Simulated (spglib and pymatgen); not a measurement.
Space group Aem2 (No. 39); a = 10.744 Å, b = 7.369 Å, c = 8.110 Å, α = β = γ = 90.00°

```json
[
 {"atom": "Y", "site": "4b", "symmetry": "..2", "x": "0.5000", "y": "0.5000", "z": "0.3429"},
 {"atom": "V", "site": "4a", "symmetry": "..2", "x": "0.0000", "y": "0.0000", "z": "0.3574"},
 {"atom": "Se", "site": "4c", "symmetry": ".m.", "x": "0.2254", "y": "0.2500", "z": "0.1991"},
 {"atom": "Se", "site": "4c", "symmetry": ".m.", "x": "0.7006", "y": "0.2500", "z": "0.1561"},
 {"atom": "O", "site": "8d", "symmetry": "1", "x": "0.1759", "y": "0.0619", "z": "0.3148"},
 {"atom": "O", "site": "4a", "symmetry": "..2", "x": "0.0000", "y": "0.0000", "z": "0.0602"},
 {"atom": "O", "site": "4c", "symmetry": ".m.", "x": "0.0345", "y": "0.2500", "z": "0.8221"},
 {"atom": "O", "site": "4c", "symmetry": ".m.", "x": "0.3775", "y": "0.2500", "z": "0.2692"},
 {"atom": "O", "site": "4c", "symmetry": ".m.", "x": "0.6354", "y": "0.2500", "z": "0.3557"},
 {"atom": "O", "site": "8d", "symmetry": "1", "x": "0.6115", "y": "0.0692", "z": "0.0876"}
]
```

Problem. Compute the powder pattern for Mo Kα radiation (λ = 0.71073 Å).

Solution. Simulated powder pattern, Mo Kα, λ = 0.71073 Å (kinematic, ideal powder, no thermal factors, no anomalous dispersion; the 30 strongest lines at most, above 1 %, up to 2θ = 45°):

```
2θ (°)   d (Å)  I/Imax (%)          hkl
------  ------  ----------  -----------
3.79    10.744          29        (100)
10.06    4.055          40        (002)
10.66    3.827          29        (211)
12.61    3.236          78        (202)
13.43    3.038         100        (220)
14.98    2.727          50        (022)
15.21    2.686          16        (400)
15.22    2.684          11        (302)
15.91    2.568         9.1        (320)
16.54    2.470          12        (113)
16.81    2.432          15        (222)
16.96    2.410          27        (411)
18.26    2.239         7.7        (402)
18.85    2.170         9.6        (322)
21.40    1.914          32        (422)
21.59    1.897          20        (204)
22.25    1.842          21        (040)
23.08    1.776          20        (024)
23.18    1.769         9.1        (431)
24.11    1.701         9.2        (611)
24.31    1.688         8.0        (522)
24.33    1.687         9.7        (224)
25.65    1.601          26        (242)
27.06    1.519          14  (440)+(215)
27.47    1.497         8.2        (622)
27.76    1.482          13        (424)
28.11    1.463         7.7        (613)
31.20    1.322          14        (244)
32.35    1.276         9.5  (633)+(451)
33.45    1.235         9.5        (226)
```

Coordinates from mp-1190417 of the Materials Project (computed, not measured). By spglib and pymatgen, symprec 0.01 Å.
